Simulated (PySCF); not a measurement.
Gas-phase reaction: 4 Ga(CH3)2NH2 + 4 C2H6 = 4 Ga(CH3)3.NH3 + C4H8 (isobutene)

Computed with PySCF and rigid-rotor harmonic-oscillator thermochemistry at 1 bar. † marks an energy on the PBE0/def2-TZVP geometry and frequencies; other levels use their own. MP2 freezes the core. All species are closed-shell singlets. Ga: all electrons, no relativistic terms. Adducts (Ga(CH3)3.NH3) have no counterpoise correction, and HF, PBE, BLYP, B3LYP and PBE0 lack dispersion. Ga(CH3)2NH2: computed as isolated molecules; such fragments, hydroxides, amides, oligomers or adducts are transient or little studied in the gas. MP2 isn't extrapolated to the basis-set limit.

PBE0/def2-SVP† gives ΔH°(298 K) = 31 kJ.

Problem. What do MP2/def2-TZVPP†, MP2/def2-SVP†, PBE/def2-SVP give?

Solution. MP2/def2-TZVPP†: 1 kJ; MP2/def2-SVP†: 12 kJ; PBE/def2-SVP: 41 kJ. For scale, ΔH°(298 K) is 31 kJ at this level, 21 kJ at ωB97M-V/def2-TZVP†, and runs from -15 to 130 kJ over the 17 levels computed.
